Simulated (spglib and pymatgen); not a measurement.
A powder of Mn4Te3Se is hexagonal.

Simulated powder pattern, Cu Kα1, λ = 1.54056 Å (kinematic, ideal powder, no thermal factors, no anomalous dispersion; the 18 strongest lines at most, above 1 %, up to 2θ = 90°):

| 2θ (°) | I/Imax (%) |
|---|---|
| 7.42 | 2.8 |
| 25.98 | 2.0 |
| 29.10 | 100 |
| 30.01 | 5.1 |
| 39.35 | 57 |
| 43.78 | 48 |
| 52.72 | 18 |
| 53.43 | 18 |
| 53.99 | 6.3 |
| 60.32 | 15 |
| 62.36 | 5.1 |
| 70.87 | 7.5 |
| 71.48 | 15 |
| 77.46 | 14 |
| 79.29 | 15 |
| 80.45 | 7.5 |
| 86.01 | 4.7 |
| 87.16 | 8.9 |

### Question
What lattice and cell parameters give these lines?

### Answer
Centring P, a = b = 4.132 Å, c = 11.902 Å, α = β = 90.00°, γ = 120.00°. Lines: 7.42° (0001), 25.98° (1 0 -1 1), 29.10° (1 0 -1 2), 30.01° (0004), 39.35° (1 0 -1 4), 43.78° (1 1 -2 0), 52.72° (1 0 -1 6), 53.43° (2 0 -2 2), 53.99° (1 1 -2 4), 60.32° (2 0 -2 4), 62.36° (0008), 70.87° (2 0 -2 6), 71.48° (2 1 -3 2), 77.46° (2 1 -3 4), 79.29° (1 1 -2 8), 80.45° (3 0 -3 0), 86.01° (1 0 -1 10), 87.16° (2 1 -3 6). The structure behind the pattern has space group P-6m2 (No. 187); the lines alone need not fix it.

Structure: Materials Project mp-1221977, relaxed with DFT. Analysis: spglib and pymatgen, 0.01 Å.
